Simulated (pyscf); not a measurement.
Thermochemistry of product channels of digermane (H₃Ge–GeH₃) + Cl atom (Cl•) on the doublet surface, in kcal/mol, from ωB97M-D3(BJ)/def2-TZVP energies (ideal gas, 1 atm, RRHO with modes under 100 cm⁻¹ raised to 100, one conformer, R ln 2 for rigid chiral ones). PySCF, gas phase, ωB97X-D3(BJ)/def2-SVP geometries.

| products | ΔE | ΔH(298 K) | ΔG(298 K) | ΔG(1200 K) |
|---|---|---|---|---|
| Cl–GeH₂–GeH₂• + hydrogen (H₂) | -31.8 | -33.7 | -35.3 | -41.4 |
| :HGe–GeH₃ [singlet] + hydrogen chloride (HCl) + H atom (H•) | +43.9 | +38.9 | +28.1 | -6.0 |
| H₂Ge=GeH₂ + hydrogen chloride (HCl) + H atom (H•) | +47.3 | +42.4 | +32.8 | +2.2 |
| germylene (GeH₂) [singlet] + Cl–GeH₃ + H atom (H•) | +34.6 | +29.1 | +19.1 | -11.0 |
| •H₂Ge–GeH₃ + hydrogen chloride (HCl) | -19.8 | -20.7 | -23.9 | -33.5 |

The channel to :HGe–GeH₃ [singlet] + HCl + H• turns favourable between 298 and 1200 K (ΔG from +28.1 kcal/mol to -6.0 kcal/mol). The channel to GeH₂ [singlet] + Cl–GeH₃ + H• turns favourable between 298 and 1200 K (ΔG from +19.1 kcal/mol to -11.0 kcal/mol).

These are energies of the channels, which say nothing of barriers. H₂Ge=GeH₂ may be a fragile minimum: a first optimisation, from another start, lost the drawn bonds. Left out: orbital degeneracy and the spin-orbit lowering of Cl. Elements up to Kr have no core potential and no relativistic terms here.
